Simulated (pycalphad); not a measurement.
An equivalent pycalphad script:

```python
from pycalphad import Database, equilibrium, calculate, variables as v
import numpy as np
db = Database('COST507.tdb')
comps = ['TA', 'AL', 'VA']
phases = ['AL3M_D022', 'AL3TA2_H', 'AL3TA2_L', 'BCC_A2', 'FCC_A1', 'LIQUID', 'SIGMA']
eq = equilibrium(db, comps, phases, {v.X('AL'): 0.094, v.T: np.arange(3050, 499, -50), v.P: 101325, v.N: 1}, output=['HM', 'SM'])
```

Source of the numbers: pycalphad with the COST 507 light-alloy database (1999); pressure 1 atm. No gas phase is included, though pure Al would boil below 2777 °C. The data set is of 1999 and partly superseded. Phase fractions are per mole of atoms. Diffusion is slow at the low end, where real alloys seldom reach equilibrium.

Results at three of the temperatures:

```
T = 2700.00 K, P = 101325 Pa, N = 1 mol of atoms
G = -212866 J/mol, H = 71667 J/mol, S = 105.38 J/(mol K)  (SER reference)
chemical potentials (J/mol): Ta -209360, Al -246654
phase             fraction      x(Ta)      x(Al)
BCC_A2              0.7649     0.9564     0.0436
LIQUID              0.2351     0.7419     0.2581
```

```
T = 2350.00 K, P = 101325 Pa, N = 1 mol of atoms
G = -177194 J/mol, H = 54230 J/mol, S = 98.48 J/(mol K)  (SER reference)
chemical potentials (J/mol): Ta -174549, Al -202685
phase             fraction      x(Ta)      x(Al)
BCC_A2              1.0000     0.9060     0.0940
```

```
T = 2050.00 K, P = 101325 Pa, N = 1 mol of atoms
G = -148297 J/mol, H = 44555 J/mol, S = 94.07 J/(mol K)  (SER reference)
chemical potentials (J/mol): Ta -145343, Al -176767
phase             fraction      x(Ta)      x(Al)
BCC_A2              0.9895     0.9079     0.0921
SIGMA               0.0105     0.7248     0.2752
```

Changes of the phase set, refined by bisection:

```tsv
T (°C)	phases above	phases below
2102.9	bcc + liquid	bcc
1792.6	bcc	bcc + SIGMA
```

Database names, with the compositions (at.%) that they take in these runs: SIGMA: Ta 72 Al 27. BCC_A2 is bcc.
